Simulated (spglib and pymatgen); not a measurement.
## SrEuSi₄: a form to analyse

This cell was written in a non-standard basis with a shifted origin.

```
SrEuSi4
1.0
    2.18655     2.18655     6.86146
    0.00000     0.00000   -13.72293
   -4.37311     4.37311     0.00000
Eu Si Sr
2 8 2
Direct
  0.81308   0.51125   0.14543
  0.81308   0.01125   0.64543
  0.81308   0.42794   0.64543
  0.81308   0.09456   0.14543
  0.31308   0.59657   0.89543
  0.31308   0.92593   0.39543
  0.81308   0.59456   0.64543
  0.31308   0.42593   0.89543
  0.81308   0.92794   0.14543
  0.31308   0.09657   0.39543
  0.31308   0.01125   0.89543
  0.31308   0.51125   0.39543
```

Question: Find the space group, the conventional cell and the occupied Wyckoff positions.

Answer: Tetragonal, point group -42m, Pearson symbol tI12; the primitive cell holds 6 atoms. Sites, in one of the equivalent choices of origin:

Space group I-4m2 (No. 119); a = b = 4.3731 Å, c = 13.7229 Å, α = β = γ = 90.00°

| atom | site | symmetry | x | y | z |
|---|---|---|---|---|---|
| Sr | 2a | -4m2 | 0.0000 | 0.0000 | 0.0000 |
| Eu | 2d | -4m2 | 0.5000 | 0.0000 | 0.2500 |
| Si | 4f | 2mm. | 0.0000 | 0.5000 | 0.1667 |
| Si | 4e | 2mm. | 0.0000 | 0.0000 | 0.4147 |

Structure: Materials Project mp-1218293, relaxed with DFT. (spglib and pymatgen; tolerance 0.01 Å.)
